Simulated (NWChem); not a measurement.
Species: C₂H₅ClOSi; SMILES CC(=O)[SiH2]Cl

```xyz
10

C     -1.5884     1.4454    -0.0006
C     -0.0827     1.3387     0.0001
O      0.6537     2.3126     0.0014
Si     0.9028    -0.3248    -0.0008
Cl    -0.3197    -2.0185     0.0007
H     -2.0001     0.9418    -0.8850
H     -2.0032     0.9264     0.8733
H     -1.8913     2.4962     0.0075
H      1.7421    -0.3545    -1.2202
H      1.7446    -0.3541     1.2168
```
Atoms are numbered in this order, from 1.

Computed with NWChem. Pople sets run with spherical d functions. Structure relaxed at the B3LYP/6-31G* (spherical d) level.

Question: Order these by “dipole (D)”, lowest first: TPSS/3-21G; TPSS/6-31G*; TPSS/STO-3G; TPSS/6-311G**.

Answer: TPSS/6-311G** (1.02), TPSS/6-31G* (1.08), TPSS/3-21G (1.19), TPSS/STO-3G (1.40)
